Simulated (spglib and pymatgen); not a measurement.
Rb3Nb2Br9 in P6₃/mmc

```cif
data_Br18Nb4Rb6
_chemical_formula_sum 'Rb6 Nb4 Br18'
_space_group_name_H-M_alt 'P63/mmc'
_space_group_IT_number 194
_space_group_name_Hall '-P 6c 2c'
_cell_length_a 7.70878
_cell_length_b 7.70878
_cell_length_c 18.01592
_cell_angle_alpha 90.000
_cell_angle_beta 90.000
_cell_angle_gamma 120.000
loop_
_atom_site_label
_atom_site_type_symbol
_atom_site_symmetry_multiplicity
_atom_site_Wyckoff_symbol
_atom_site_fract_x
_atom_site_fract_y
_atom_site_fract_z
_atom_site_occupancy
Rb1 Rb 2 b 0.00000 0.00000 0.25000 1
Rb2 Rb 4 f 0.33333 0.66667 0.06721 1
Nb1 Nb 4 f 0.66667 0.33333 0.17503 1
Br1 Br 12 k 0.34366 0.17183 0.09277 1
Br2 Br 6 h 0.01572 0.50786 0.25000 1
```

Decompose the zone-centre vibrations into irreducible representations and say which are IR or Raman active.

Point group 6/mmm, 28 atoms in the primitive cell, 84 modes. Γ = 5A1g + 2A2g + 6B1g + B2g + 6E1g + 8E2g + A1u + 6A2u + 2B1u + 5B2u + 8E1u + 6E2u. Acoustic: A2u + E1u. IR active: 5A2u + 7E1u. Raman active: 5A1g + 6E1g + 8E2g. Silent: 2A2g + 6B1g + B2g + A1u + 2B1u + 5B2u + 6E2u. (Labels as in phonopy's character tables, standard setting.)

The structure is the DFT-relaxed one (GGA, GGA+U or r2SCAN) of Materials Project entry mp-29413. (spglib and pymatgen; tolerance 0.01 Å.)
